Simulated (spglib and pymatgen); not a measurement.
Space group P6/mmm (No. 191); a = 4.5366 Å, b = 4.5366 Å, c = 3.5303 Å, α = 90.00°, β = 90.00°, γ = 120.00°

| atom | site | symmetry | x | y | z |
|---|---|---|---|---|---|
| Sc | 1a | 6/mmm | 0.0000 | 0.0000 | 0.0000 |
| Be | 2c | -6m2 | 0.3333 | 0.6667 | 0.0000 |
| Be | 3g | mmm | 0.5000 | 0.5000 | 0.5000 |

In a 2×2×2 supercell of the conventional cell, repeated periodically, the Be atom at (0.5000, 0.5000, 0.5000) of the first cell is removed; no atom relaxes.

**Question.** Which space group has the crystal after this change?

**Answer.** Orthorhombic, point group mmm (order 8, from 24), Pearson symbol oS94. (No energy is implied.) Sites in one of the equivalent settings:

Space group Cmmm (No. 65); a = 9.0731 Å, b = 15.7151 Å, c = 7.0606 Å, α = 90.00°, β = 90.00°, γ = 90.00°

| atom | site | symmetry | x | y | z |
|---|---|---|---|---|---|
| Sc | 8o | .m. | 0.2500 | 0.0000 | 0.2500 |
| Sc | 8n | m.. | 0.0000 | 0.2500 | 0.2500 |
| Be | 8n | m.. | 0.0000 | 0.0833 | 0.2500 |
| Be | 16r | 1 | 0.2500 | 0.1667 | 0.2500 |
| Be | 8n | m.. | 0.0000 | 0.4167 | 0.2500 |
| Be | 8q | ..m | 0.1250 | 0.1250 | 0.5000 |
| Be | 8p | ..m | 0.1250 | 0.1250 | 0.0000 |
| Be | 8q | ..m | 0.1250 | 0.3750 | 0.5000 |
| Be | 8p | ..m | 0.1250 | 0.3750 | 0.0000 |
| Be | 2a | mmm | 0.0000 | 0.0000 | 0.0000 |
| Be | 4f | ..2/m | 0.2500 | 0.2500 | 0.5000 |
| Be | 4e | ..2/m | 0.2500 | 0.2500 | 0.0000 |
| Be | 2c | mmm | 0.0000 | 0.5000 | 0.5000 |
| Be | 2b | mmm | 0.0000 | 0.5000 | 0.0000 |

Coordinates from mp-11277 of the Materials Project (computed, not measured). (spglib and pymatgen; tolerance 0.01 Å.)
